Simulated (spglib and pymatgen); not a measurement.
# CsK₂PdF₅ in P4/mbm

Space group P4/mbm (No. 127); a = b = 7.3013 Å, c = 6.2050 Å, α = β = γ = 90.00°

```csv
atom,site,symmetry,x,y,z
K,4h,m.2m,0.3250,0.1750,0.5000
Cs,2a,4/m..,0.0000,0.0000,0.0000
Pd,2d,m.mm,0.0000,0.5000,0.0000
F,8k,..m,0.1324,0.3676,0.2273
F,2b,4/m..,0.5000,0.5000,0.5000
```

Task: Decompose the zone-centre vibrations into irreducible representations and say which are IR or Raman active.

Result: Point group 4/mmm, 18 atoms in the primitive cell, 54 modes. Γ = 3A1g + 2A2g + 2B1g + 3B2g + 4Eg + 3A1u + 6A2u + 4B1u + B2u + 11Eu. Acoustic: A2u + Eu. IR active: 5A2u + 10Eu. Raman active: 3A1g + 2B1g + 3B2g + 4Eg. Silent: 2A2g + 3A1u + 4B1u + B2u. (Labels as in phonopy's character tables, standard setting.)

The structure is the DFT-relaxed one (GGA, GGA+U or r2SCAN) of Materials Project entry mp-8959. By spglib and pymatgen, symprec 0.01 Å.
